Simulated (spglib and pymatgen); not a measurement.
Space group P-1 (No. 2); a = 6.2620 Å, b = 6.3809 Å, c = 8.0633 Å, α = 96.44°, β = 101.24°, γ = 105.91°

```json
[
 {"atom": "Ba", "site": "1a", "symmetry": "-1", "x": "0.0000", "y": "0.0000", "z": "0.0000"},
 {"atom": "V", "site": "2i", "symmetry": "1", "x": "0.3796", "y": "0.6924", "z": "0.2306"},
 {"atom": "P", "site": "2i", "symmetry": "1", "x": "0.1859", "y": "0.4721", "z": "0.8102"},
 {"atom": "P", "site": "2i", "symmetry": "1", "x": "0.4800", "y": "0.2456", "z": "0.3337"},
 {"atom": "O", "site": "2i", "symmetry": "1", "x": "0.7782", "y": "0.3534", "z": "0.0319"},
 {"atom": "O", "site": "2i", "symmetry": "1", "x": "0.4292", "y": "0.0205", "z": "0.2191"},
 {"atom": "O", "site": "2i", "symmetry": "1", "x": "0.0618", "y": "0.6698", "z": "0.2605"},
 {"atom": "O", "site": "2i", "symmetry": "1", "x": "0.7387", "y": "0.3946", "z": "0.3383"},
 {"atom": "O", "site": "2i", "symmetry": "1", "x": "0.4732", "y": "0.2331", "z": "0.5185"},
 {"atom": "O", "site": "2i", "symmetry": "1", "x": "0.3140", "y": "0.3593", "z": "0.2414"},
 {"atom": "O", "site": "2i", "symmetry": "1", "x": "0.3310", "y": "0.3132", "z": "0.8422"}
]
```

Expand the sites to the full conventional cell.

21 atoms, in fractional coordinates:

| atom | x | y | z |
|---|---|---|---|
| Ba | 0.0000 | 0.0000 | 0.0000 |
| V | 0.3796 | 0.6924 | 0.2306 |
| V | 0.6204 | 0.3076 | 0.7694 |
| P | 0.1859 | 0.4721 | 0.8102 |
| P | 0.8141 | 0.5279 | 0.1898 |
| P | 0.4800 | 0.2456 | 0.3337 |
| P | 0.5200 | 0.7544 | 0.6663 |
| O | 0.2218 | 0.6466 | 0.9681 |
| O | 0.7782 | 0.3534 | 0.0319 |
| O | 0.4292 | 0.0205 | 0.2191 |
| O | 0.5708 | 0.9795 | 0.7809 |
| O | 0.0618 | 0.6698 | 0.2605 |
| O | 0.9382 | 0.3302 | 0.7395 |
| O | 0.2613 | 0.6054 | 0.6617 |
| O | 0.7387 | 0.3946 | 0.3383 |
| O | 0.4732 | 0.2331 | 0.5185 |
| O | 0.5268 | 0.7669 | 0.4815 |
| O | 0.3140 | 0.3593 | 0.2414 |
| O | 0.6860 | 0.6407 | 0.7586 |
| O | 0.3310 | 0.3132 | 0.8422 |
| O | 0.6690 | 0.6868 | 0.1578 |

Structure: Materials Project mp-557348, relaxed with DFT. By spglib and pymatgen, symprec 0.01 Å.
